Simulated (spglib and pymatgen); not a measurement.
A powder of NbH2 is cubic.

Simulated powder pattern, Cu Kα, λ = 1.54184 Å (kinematic, ideal powder, no thermal factors, no anomalous dispersion; the 18 strongest lines at most, above 1 %, up to 2θ = 90°):

| 2θ (°) | I/Imax (%) |
|---|---|
| 33.98 | 100 |
| 39.44 | 46 |
| 57.01 | 34 |
| 68.06 | 38 |
| 71.53 | 11 |
| 84.89 | 5.5 |

**Question.** What lattice and cell parameters give these lines?

**Answer.** With 1/d² = (h² + k² + l²)/a², the values of sin²θ stand in the ratios 3 : 4 : 8 : 11 : 12 : 16. Centring F, a = b = c = 4.569 Å, α = β = γ = 90.00°. Lines: 33.98° (111), 39.44° (200), 57.01° (220), 68.06° (311), 71.53° (222), 84.89° (400). The structure behind the pattern has space group Fm-3m (No. 225); the lines alone need not fix it.

The structure is the DFT-relaxed one (GGA, GGA+U or r2SCAN) of Materials Project entry mp-24154. Analysis: spglib and pymatgen, 0.01 Å.
